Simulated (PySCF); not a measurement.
A family of related molecules: H2E=E'H2. All species are isolated molecules in the gas phase. One relaxed conformer stands for each flexible species; it need not be the lowest. Strings in code marks are SMILES.

The adiabatic ionisation energy (no zero-point term) from two functionals at the same geometries (CAM-B3LYP-D3(BJ)/def2-TZVP), both in PySCF: PBE-D3(BJ)/def2-TZVP and CAM-B3LYP-D3(BJ)/def2-TZVP. 

| species | PBE-D3(BJ)/def2-TZVP (eV) |
|---|---|
| `[SiH2]=C` | 8.73 |
| `[CH2]=[GeH2]` | 8.53 |
| `[SiH2]=[SiH2]` | 7.90 |

What does CAM-B3LYP-D3(BJ)/def2-TZVP give for each?


- `[SiH2]=C`: 8.63
- `[CH2]=[GeH2]`: 8.45
- `[SiH2]=[SiH2]`: 7.82
Over these rows, drawn at random from the members with no instability flagged (it was tested for open shells, ions and some series alone), PBE minus CAM-B3LYP-D3(BJ): mean +0.08 eV, from +0.07 eV to +0.10 eV.
